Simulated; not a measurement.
A set of related cells and their step of the vacuum level across the slab (top less bottom).

Cell A: a sheet of composition HfS2, 3 atoms, hexagonal cell of 3.65 Å (11.5 Å²), symmetry P-3m1, 2.9 Å thick under 16 Å of vacuum, in-plane vectors relaxed; planes from bottom to top: S | Hf | S; a model cell; spin state with PBE: run without spin, k-point mesh 12×12×1.
```xyz
3
Lattice="3.6516 0.0000 0.0000 -1.8258 3.1624 0.0000 0.0000 0.0000 18.8900" Properties=species:S:1:pos:R:3 pbc="T T T"
Hf     0.0000     0.0000     9.4450
S      1.8258     1.0541    10.8915
S      0.0000     2.1083     7.9985
```

Cell B: a sheet of composition HfSO, 3 atoms, hexagonal cell of 3.42 Å (10.1 Å²), symmetry P3m1, 2.4 Å thick under 16 Å of vacuum, in-plane vectors relaxed; planes from bottom to top: O | Hf | S; a model cell; spin state with PBE: run without spin, k-point mesh 12×12×1.
```
HfOS
1.0
    3.41665     0.00000     0.00000
   -1.70833     2.95891     0.00000
    0.00000     0.00000    18.45000
O Hf S
1 1 1
Cartesian
  0.00000   1.97261   8.00676
  0.00000   0.00000   8.85399
  1.70833   0.98630  10.43925
```

All numbers come from an electronic-structure code, plane waves with PAW, its PAW set soft_1, cutoff 420 eV, 500 eV for r2SCAN. The structures are at rest with PBE; other levels are single points on them. HSE06 runs on coarser k-point meshes. Neutral cells; Fermi-Dirac smearing of at most 0.05 eV in the solids, energies taken to zero width. The lattices are those relaxed with PBE, so at other levels the solids can be strained, which adds to the spread. The runs are scalar-relativistic, without spin-orbit coupling. A dispersion term ran beside these levels; it doesn't touch the electrons. The step measures the slab's dipole per area along the normal.

Problem. What does HSE06 give for the step of the vacuum level across the slab (top less bottom) of each cell (eV)?

Solution. 
| system | HSE06 |
|---|---|
| A | 0.00 |
| B | 1.89 |

With HSE06 the value of B exceeds that of A by 1.89 eV.

Problem. Does the picture change with the functional?

Solution. 
```json
[
 {"cell": "A", "PBE": "0.00", "r2SCAN": "0.00"},
 {"cell": "B", "PBE": "1.69", "r2SCAN": "1.84"}
]
```

With PBE the value of B exceeds that of A by 1.69 eV. With r2SCAN the value of B exceeds that of A by 1.84 eV.
